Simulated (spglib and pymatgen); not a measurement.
```
CELL_PARAMETERS angstrom
      4.13995     0.00000     0.00000
      0.00000     4.13995     0.00000
      0.00000     0.00000     8.28379
ATOMIC_POSITIONS crystal
  La 0.00000 0.00000 0.50000
  Ce 0.00000 0.00000 0.00000
  B  0.19958 0.50000 0.24907
  B  0.80042 0.50000 0.75093
  B  0.50000 0.19958 0.24907
  B  0.50000 0.80042 0.75093
  B  0.80042 0.50000 0.24907
  B  0.19958 0.50000 0.75093
  B  0.50000 0.80042 0.24907
  B  0.50000 0.19958 0.75093
  B  0.50000 0.50000 0.39963
  B  0.50000 0.50000 0.60037
  B  0.50000 0.50000 0.90055
  B  0.50000 0.50000 0.09945
```

**Question.** Write the same structure as an XYZ file.

**Answer.** 
```xyz
14
Lattice="4.1399 0.0000 0.0000 0.0000 4.1399 0.0000 0.0000 0.0000 8.2838" Properties=species:S:1:pos:R:3 pbc="T T T"
La     0.0000     0.0000     4.1419
Ce     0.0000     0.0000     0.0000
B      0.8263     2.0700     2.0632
B      3.3137     2.0700     6.2205
B      2.0700     0.8263     2.0632
B      2.0700     3.3137     6.2205
B      3.3137     2.0700     2.0632
B      0.8263     2.0700     6.2205
B      2.0700     3.3137     2.0632
B      2.0700     0.8263     6.2205
B      2.0700     2.0700     3.3105
B      2.0700     2.0700     4.9733
B      2.0700     2.0700     7.4600
B      2.0700     2.0700     0.8238
```

Structure: Materials Project mp-1222912, relaxed with DFT. Analysis: spglib and pymatgen, 0.01 Å.
